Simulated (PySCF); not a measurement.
Gas-phase reaction: B2O + 3 BF3 = BOF + 4 BF2

Computed with PySCF (xtb for GFN2) and rigid-rotor harmonic-oscillator thermochemistry at 1 bar. 'Table' is the NASA 1993 thermochemical table (part measured, part estimated). After a fit of one offset per element over all species, the range-separated, M06-2X, PBE0/def2-QZVP and CCSD(T)/def2-TZVPP enthalpies, where run, lie to one side of the table for B2O (+77 kJ/mol), BOF (+19 kJ/mol), BF2 (+92 kJ/mol): a fault of the table's entry, another state or a shared error of the levels is possible; this was not checked at source. S°(298 K) at PBE0/def2-TZVP differs from the NASA 1993 table for B2O (+19 J/mol/K); whether the harmonic model or the table's entry is off was not settled. † marks an energy on the PBE0/def2-TZVP geometry and frequencies; other levels use their own. CCSD(T) freezes the core. 6-31G* has spherical d functions here. Open shells (unrestricted): BF2 (multiplicity 2); the rest are closed-shell singlets. GFN2 has no spin-polarisation term. For this reaction the table lies outside the span of B3LYP, CCSD(T), M06-2X, MP2, PBE0, r2SCAN, ωB97M-V, ωB97X-V in their largest bases here; which side is off was not settled. CCSD(T) isn't extrapolated to the basis-set limit; its ΔH°(298 K) is 669.2 kJ in def2-SVP and 664.4 kJ in def2-TZVPP. The harmonic model lacks anharmonicity and excited electronic states, which grow with temperature; levels with a mode under 35 cm⁻¹ are left out. Strong static correlation: B2O. Soft modes under 120 cm⁻¹ make the harmonic entropy rough for B2O. The table's entry may be an old estimate for B2O, BOF, BF2 (not checked at source).

ΔH° and ΔS° at 298 K: table 349 kJ, 223 J/K; BLYP/def2-TZVP† 547 kJ, 200 J/K; CCSD(T)/def2-TZVPP† 664 kJ, 200 J/K; GFN2-xTB 598 kJ, 219 J/K; HF/6-31G* 569 kJ, 215 J/K.

Task: With the heat capacities included, give log10 K at 1000, 1200, 1400, 1800, 2500 K for each.

Result: 
| T (K) | table | BLYP/def2-TZVP† | CCSD(T)/def2-TZVPP† | GFN2-xTB | HF/6-31G* |
|---|---|---|---|---|---|
| 1000 | -6.4 | -18.3 | -24.4 | -20.0 | -18.7 |
| 1200 | -3.4 | -13.6 | -18.7 | -14.9 | -13.8 |
| 1400 | -1.2 | -10.3 | -14.7 | -11.2 | -10.3 |
| 1800 | 1.7 | -5.9 | -9.3 | -6.4 | -5.7 |
| 2500 | 4.4 | -1.7 | -4.1 | -1.7 | -1.3 |
Ten kJ in ΔG° is worth 0.52 decades in K at 1000 K and 0.21 at 2500 K. Holding ΔH° and ΔS° at their 298 K values would give 4.3 (table), -1.0 (BLYP/def2-TZVP†), -3.4 (CCSD(T)/def2-TZVPP†) at 2500 K.
